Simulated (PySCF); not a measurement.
The scaffold SiH2Cl-X carries different groups X. All species are isolated molecules in the gas phase. One relaxed conformer stands for each flexible species; it need not be the lowest. Strings in code marks are SMILES.

Method: B3LYP-D3(BJ)/def2-TZVP // PBE0-D4/def2-TZVP (PySCF 2.14.0). B3LYP has the VWN-RPA correlation part, as in Gaussian. Excitations are Tamm–Dancoff values on a coarser integration grid. The basis has no diffuse functions, so Rydberg states are missing or too high.

| species | HOMO (eV) | S1–T1 gap (TDA) (eV) | LUMO (eV) |
|---|---|---|---|
| X = hydroxy (`O[SiH2]Cl` (H–O–Si–Cl torsion 61°)) | -8.65 | 0.29 | -0.11 |
| X = dimethylamino | -6.67 | 0.29 | – |
| X = silyl (`[SiH3][SiH2]Cl`) | -8.00 | 0.68 | -0.72 |
| X = methylamino (`Cl[SiH2]NC` (C–N–Si–Cl torsion 69°)) | -7.10 | 0.36 | – |
